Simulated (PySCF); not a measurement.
Gas-phase reaction: SnF4 + Br2 ⇌ SnBr2 + 2 F2

Computed with PySCF and rigid-rotor harmonic-oscillator thermochemistry at 1 bar. † marks an energy on the PBE0/def2-TZVP geometry and frequencies; other levels use their own. All species are closed-shell singlets. Sn: scalar-relativistic def2 core potential, no spin-orbit coupling. Br: all electrons, no relativistic terms.

PBE/def2-SVP gives ΔH°(298 K) = 780 kJ.

Q: What do PBE0/def2-SVP†, BLYP/def2-TZVP†, HF/def2-TZVP† give?

A: PBE0/def2-SVP†: 811 kJ; BLYP/def2-TZVP†: 834 kJ; HF/def2-TZVP†: 981 kJ. For scale, ΔH°(298 K) is 780 kJ at this level, 908 kJ at ωB97M-V/def2-TZVP†, and runs from 478 to 981 kJ over the 18 levels computed († marks an energy on the PBE0/def2-TZVP geometry).
